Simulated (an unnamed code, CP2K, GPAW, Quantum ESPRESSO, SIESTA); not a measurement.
Ga3Pt5 (P1, 8 atoms in the cell) computed with different codes at matched settings

Self-consistent single point.

```
Ga3Pt5
1.0
    3.75486    -4.00276     0.00000
    3.75486     4.00276     0.00000
    0.00000     0.00000     3.96456
Ga Pt
3 5
Direct
  0.98704   0.99622   0.01277
  0.73972   0.29906   0.48880
  0.27356   0.69305   0.49495
  0.51609   0.53226   0.04047
  0.98337   0.50062   0.97066
  0.49787   0.01021   0.98188
  0.20342   0.19219   0.50834
  0.79893   0.77640   0.50213
```

Shared settings, as the unnamed code writes them: kpoints.mp_grid.grid = 3 3 4; scf.occupations.method = fermi_dirac; scf.occupations.width = 0.05 eV. Potentials and cutoffs stand in the table.

```json
[
 {"code": "Quantum ESPRESSO", "model": "LDA (PZ), GBRV 1.5 ultrasoft (LDA) pseudopotentials", "pressure (GPa)": "-3.62", "largest force (eV/Å)": "2.533", "cutoff": "50 Ry"},
 {"code": "CP2K", "model": "LDA (Pade form), GPW, DZVP-MOLOPT-SR-GTH basis, GTH-PADE potentials (GTH_POTENTIALS)", "pressure (GPa)": "-26.55", "largest force (eV/Å)": "1.740", "cutoff": "grid 600 Ry"},
 {"code": "unnamed code", "model": "LDA (PW92), PAW files made with PBE", "pressure (GPa)": "-3.33", "largest force (eV/Å)": "2.528", "cutoff": "420 eV"},
 {"code": "SIESTA", "model": "LDA PW92, numerical atomic orbitals DZP, PseudoDojo LDA standard norm-conserving potentials (rewritten from UPF to PSML)", "pressure (GPa)": "-2.59", "largest force (eV/Å)": "2.997", "cutoff": "grid 300 Ry"},
 {"code": "GPAW", "model": "LDA (Perdew-Wang 92), GPAW PAW datasets LDA (gpaw-data 1.0.1)", "pressure (GPa)": "-3.18", "largest force (eV/Å)": "2.456", "cutoff": "600 eV"}
]
```

Size of the force on each atom (eV/Å): Sizes of forces hide their directions.

```csv
code,Ga1,Ga2,Ga3,Pt4,Pt5,Pt6,Pt7,Pt8
Quantum ESPRESSO,0.510,1.089,0.637,2.533,2.525,0.939,0.663,1.373
CP2K,0.399,0.917,0.576,1.740,1.578,0.751,0.446,1.058
unnamed code,0.507,1.081,0.633,2.528,2.518,0.939,0.659,1.373
SIESTA,0.600,1.486,0.745,2.968,2.997,1.075,0.865,1.573
GPAW,0.529,1.117,0.656,2.456,2.447,0.897,0.651,1.323
```

On the unnamed code's run: spin-orbit coupling is off. Spin polarisation is off.

The spread over the programs that give each value: pressure within 23.96 GPa; largest force within 1.257 eV/Å.

CP2K and SIESTA use small atom-centred bases, whose incompleteness enters pressures, forces and empty levels differently from a plane-wave cutoff. The unnamed code's pressure is given at a fixed set of plane waves, as the other plane-wave codes print theirs; with its correction for the finite basis it is -3.28 GPa. The same LDA comes in different parametrisations, which differ slightly. In the pressure, CP2K (by 23.22) lies more than 1 GPa from the median of the plane-wave programs. In the force vectors, CP2K (by 0.945), SIESTA (by 0.479) and GPAW (by 0.098) lie more than 0.08 eV/Å from the median of the plane-wave programs.

The shared mesh is coarse (it stands for a supercell whose shortest vector is 16 Å), so the values are not converged in it.

The starting cell comes from a database of computed structures (which also holds hypothetical and non-ambient phases and stackings), without a prior relaxation at this level. Its atoms were displaced at random from the sites of space group no. 65.

Keys are those of the unnamed code.
